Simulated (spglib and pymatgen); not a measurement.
```yaml
crystal:
  lattice:
    - [5.79927, 0.00000, 0.00000]
    - [-2.89963, 5.02232, 0.00000]
    - [0.00000, 0.00000, 3.49226]
  atoms:
    - { symbol: La, position: [0.00000, 0.00000, 0.00000] }
    - { symbol: Si, position: [0.33333, 0.66667, 0.00000] }
    - { symbol: Si, position: [0.66667, 0.33333, 0.00000] }
    - { symbol: Ru, position: [0.00000, 0.50000, 0.50000] }
    - { symbol: Ru, position: [0.50000, 0.00000, 0.50000] }
    - { symbol: Ru, position: [0.50000, 0.50000, 0.50000] }
```

**Question.** Give it as an XYZ file.

**Answer.** 
```xyz
6
Lattice="5.7993 0.0000 0.0000 -2.8996 5.0223 0.0000 0.0000 0.0000 3.4923" Properties=species:S:1:pos:R:3 pbc="T T T"
La     0.0000     0.0000     0.0000
Si     0.0000     3.3482     0.0000
Si     2.8996     1.6741     0.0000
Ru    -1.4498     2.5112     1.7461
Ru     2.8996     0.0000     1.7461
Ru     1.4498     2.5112     1.7461
```

Coordinates from mp-569482 of the Materials Project (computed, not measured). By spglib and pymatgen, symprec 0.01 Å.
